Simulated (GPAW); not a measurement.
# N K ELNES/XANES of rock-salt (TiN)₁₋ₓ(ZrN)ₓ at x = 0.875 from DFT, part 3 of 3

What does the N K edge look like in rock-salt (TiN)₁₋ₓ(ZrN)ₓ at x = 0.875?

GPAW 26.7.0; X-ray absorption from dipole matrix elements to empty bands, plane-wave PAW LDA.

So far. Step 5 (Spectrum with XCH, N atom 4): Main maxima below 24 eV (height): 2.2 eV (2.04), 6.7 eV (1.72) and 11.6 eV (1.26). A K edge sees empty p states; the first features are N p mixed into the empty d states of the Ti and Zr neighbours, and the broad ones above probably into the cations' higher empty bands. Step 5 (Spectrum with XCH, N atom 4): The total-energy difference is 401.67 eV.

### Step 7. Spectrum with XCH, Ti atom 9

The holes are 6.4 Å apart. The excited electron is kept in the cell, where it fills the lowest empty states and screens the hole. After the field has converged, empty bands are computed with the density fixed and the dipole matrix elements are summed.

The absorber has 3 N at 2.21 Å and 3 N at 2.23 Å (octahedral).

The input, xas.py:

```python
import numpy as np
from ase import Atoms
from ase.parallel import parprint, paropen
from gpaw import GPAW, PW, FermiDirac, Mixer, MixerDif, setup_paths
from gpaw.test import gen
setup_paths.insert(0, '.')
gen('Ti', name='fch1s', xcname='LDA', corehole=(1, 0, 1), write_xml=True)
from gpaw.mpi import world
world.barrier()

atoms = Atoms('ZrNZrNZrNZrNTiNZrNZrNZrN',
    cell=[[0, 4.53575, 4.53575],
     [4.53575, 0, 4.53575],
     [4.53575, 4.53575, 0]],
    scaled_positions=[[0.9997942, 0.0007612, 0.9996533],
     [0.7493701, 0.2509434, 0.2494931],
     [0.9996288, 0.000813, 0.4995135],
     [0.745215, 0.2457071, 0.7540871],
     [0.9993656, 0.5009527, 0.9997122],
     [0.7448341, 0.7554079, 0.2446954],
     [0.9989501, 0.5009292, 0.4992529],
     [0.7451145, 0.7552003, 0.7543096],
     [0.5011559, 0.0007292, 0.0005606],
     [0.2547188, 0.2457971, 0.2448968],
     [0.5001196, 0.0004228, 0.4992806],
     [0.2541929, 0.2466339, 0.7541996],
     [0.499707, 0.5007556, 0.9997083],
     [0.2545572, 0.7551775, 0.2449713],
     [0.5000816, 0.500551, 0.4994935],
     [0.2499217, 0.7505791, 0.7495499]],
    pbc=True)
atoms.calc = calc = GPAW(legacy_gpaw=True, mode=PW(500, force_complex_dtype=True), xc='LDA', setups={8: 'fch1s'},
    kpts={'size': (4, 4, 4), 'gamma': True}, occupations=FermiDirac(0.1),
    charge=-1, mixer=Mixer(0.1, 5, 50), maxiter=150,
    convergence={'density': 0.0001, 'eigenstates': 1e-6}, txt='scf.txt')
energy = atoms.get_potential_energy() + calc.get_reference_energy()
ef = calc.get_fermi_level()
out = dict(energy=energy, fermi=ef, forces=atoms.get_forces().tolist())
parprint(f'all-electron energy {energy:.4f} eV, Fermi level {ef:.4f} eV')
ev = np.array([[calc.get_eigenvalues(k, s) for k in range(len(calc.get_ibz_k_points()))] for s in range(calc.get_number_of_spins())])
out['homo'], out['lumo'], out['counts'] = ev[ev < ef].max(), ev[ev > ef].min(), sorted(set((ev < ef).sum((0, 2)).tolist()))
out['filled'] = (ev[:, 0] < ef).sum(1).tolist()

from ase.units import Ha
from gpaw.xas import dipole_matrix_elements
nb = int(calc.get_number_of_electrons() / 2) + 137
top, nb = nb, nb + 8 + nb // 12
nscf = calc.fixed_density(kpts={'size': (6, 6, 6), 'gamma': True}, nbands=nb,
    convergence={'bands': top, 'eigenstates': 5e-3}, maxiter=60, txt='nscf.txt')
cell = atoms.cell.array
ops = [cell.T @ U.T @ np.linalg.inv(cell.T) for U in nscf.wfs.kd.symmetry.op_scc]
E = np.arange(-6, 30, 0.1)
fwhm = np.interp(E, [4, 25], [0.94, 3.5])
Y, X, zero, highest = 0, 0, 1e9, 1e9
for spin in range(nscf.get_number_of_spins()):
    wfs = nscf.wfs
    mine = wfs.bd.get_slice()  # this rank's bands
    A = dipole_matrix_elements(wfs.setups[8])
    eps = np.zeros((wfs.kd.nibzkpts, nb))
    d = np.zeros((3, A.shape[1], wfs.kd.nibzkpts, nb), complex)
    for kpt in wfs.kpt_u:
        if kpt.s == spin and 8 in kpt.P_ani:
            eps[kpt.k, mine] = kpt.eps_n * Ha
            d[:, :, kpt.k, mine] = (kpt.weight * wfs.nspins / 2) ** 0.5 * np.inner(A, kpt.P_ani[8])
    world.sum(eps)
    world.sum(d)
    T = np.einsum('amkn,bmkn->abkn', d, d.conj()).real
    T = sum(np.einsum('ai,ijkn,bj->abkn', R, T, R) for R in ops) / len(ops)
    empty = eps > ef
    zero, highest = min(zero, eps[empty].min()), min(highest, eps[:, top - 1].min())
    lines = [(eps, T, empty)] if spin == 0 else lines + [(eps, T, empty)]
for eps, T, empty in lines:
    f = np.einsum('aakn->akn', T).reshape(3, -1)
    x = eps.ravel() - zero
    w = np.interp(x, E, fwhm) / 2.35482
    g = np.exp(-0.5 * ((E[:, None] - x) / w) ** 2) / (w * (2 * np.pi) ** 0.5)
    Y = Y + (f * empty.ravel()) @ g.T
    X = X + (f * ~empty.ravel()) @ g.T
out.update(E=E.round(2).tolist(), xas=Y.tolist(), xes=X.tolist(), zero=zero, valid=highest - zero, nk=len(eps), nb=nb)
for i in range(0, len(E), 10):
    parprint(f'{E[i]:7.2f}', *(f'{v:10.3e}' for v in Y[:, i]))
import json
with paropen('out.json', 'w') as f:
    json.dump(out, f)
```

The run is started by

```
$ OMP_NUM_THREADS=1 mpirun -n 4 gpaw python xas.py
```

Numbers of over 12 decimals in the logs are rounded to 6 here.

Output:

```text
Input parameters:
  charge: -1
  convergence: {density: 0.0001,
                eigenstates: 1e-06}
  kpts: {gamma: True,
         size: (4, 4, 4)}
  maxiter: 150
  mixer: {backend: pulay,
          beta: 0.1,
          method: separate,
          nmaxold: 5,
          weight: 50}
  mode: {ecut: 500.0,
         force_complex_dtype: True,
         name: pw}
  occupations: {fixmagmom: False,
[...]
*d    :     0.333350
--------------------------------

Diagonalizing with gridspacing h=0.050

state   all-electron     PAW
-------------------------------
3s:      -2.983269    -2.983558
3p:      -2.108060    -2.108705
3d:      -0.666650    -0.667242
*f:                   -0.026873
-------------------------------
all-electron energy -714641.4381 eV, Fermi level 12.4836 eV
[...]
28.00  6.114e-07  6.118e-07  6.115e-07
  29.00  5.917e-07  5.921e-07  5.917e-07
[key lines of the parts left out:]
Converged after 19 iterations.
Dipole moment: (-0.317450, 0.407847, -0.044368) |e|*Ang
Free energy:   -177.014844
Fermi level: 12.48360
```

The job ended after 14 min (4 MPI ranks of Arm Neoverse V2, shared host; peak memory 1.2 GiB).

The Ti K spectrum, Ti atom 9, excited-electron core hole (neutral cell) (energy from the lowest empty level; intensity scaled to a mean of 1 over the first 20 eV):

```tsv
E (eV)	intensity
-2.0	0.00
-1.4	0.00
-0.8	0.00
-0.2	0.00
0.4	0.01
1.0	0.04
1.6	0.05
2.2	0.06
2.8	0.07
3.4	0.09
4.0	0.22
4.6	0.61
5.2	0.94
5.8	0.82
6.4	0.47
7.0	0.37
7.6	0.46
8.2	0.58
8.8	0.72
9.4	0.89
10.0	0.96
10.6	1.01
11.2	1.31
11.8	1.92
12.4	2.52
13.0	2.73
13.6	2.52
14.2	2.22
14.8	2.01
15.4	1.79
16.0	1.45
16.6	1.11
17.2	0.92
17.8	0.91
18.4	1.00
19.0	1.11
19.6	1.18
20.2	1.19
20.8	1.16
21.4	1.12
22.0	1.09
22.6	1.04
23.2	0.98
23.8	0.91
24.4	0.87
25.0	0.88
25.6	0.93
26.2	1.03
26.8	1.14
27.4	1.22
28.0	1.26
28.6	1.25
29.2	1.20
29.8	1.13
```

Main maxima below 29 eV (height): 5.4 eV (0.96), 12.9 eV (2.73), 20.0 eV (1.19) and 28.2 eV (1.26). A K edge sees empty p states. The first eV above the zero hold little dipole weight, as the lowest empty bands are of d character; the main edge, of 4p character, rises through 0.6 near 8 eV above the zero.

The total-energy difference is 4970.59 eV. One term is added: -22.68 eV, since the hole is spin-paired here and a spin-polarised one costs that much less in the free atom (computed apart). The photon energy is then 4947.91 eV. The tabulated edge of the element is 4966 eV. The functional leaves an error in such absolute values: in the free atom LDA prices this hole 13.2 eV below PBE (computed apart), and PBE is itself good to a few eV.

### Step 8. Outcome

| Item | Value |
| --- | --- |
| absorber and edge | N K, atom 4 of the ground-state input (counted from 1) |
| surroundings | 1 Ti at 2.22 Å, 4 Zr at 2.27 Å and 1 Zr at 2.31 Å (distorted octahedral) |
| highest intensity below 16 eV | 2.2 eV above the zero, height 2.04 |
| photon energy of the zero, with the added terms | 393.9 eV (raw 401.7 eV; LDA puts this hole about 4 eV below PBE, itself good to a few eV) |

In words: The N K edge of atom 4, with 1 Ti at 2.22 Å, 4 Zr at 2.27 Å and 1 Zr at 2.31 Å (distorted octahedral), has its highest intensity of the first 16 eV at 2.2 eV above the zero, near 396 eV in photon energy (LDA puts this hole about 4 eV below PBE, itself good to a few eV), 2.0 times the mean level of the first 20 eV (Gaussian full width 0.9 eV up to 4 eV, rising linearly to 3.5 eV at 25 eV). At the N K edge of atom 4 polarisation matters most near 2.1 eV, where the curves differ by 2.3 on this scale. The holes are only 6.4 Å apart, so the shape is probably not converged with cell size; no larger cell was run here. Lifetime broadening is put in by hand, and intensities beyond about 20 eV depend on it and on the partial waves.

[Banner, clock and machine lines of the logs are left out without a mark of their own.]

[Logs are printed without paths, hosts, clocks, repeated set-up lines and the standing remarks that a program may print on its own settings, such as how far it seeks lower states.]

[Hosts, paths, dates, database ids (printed as entryN), source tags and the programs' standing remarks are cut or masked in the printed files.]

[Lists of maxima count a maximum above −3 eV only where it reaches 4 % of the highest in the window and stands out from its surroundings by 2 % of it (1.5 % where it reaches 55 %); shoulders and weaker maxima are passed over, and of the rest the first, up to two pre-edge ones and the few strongest are named.]
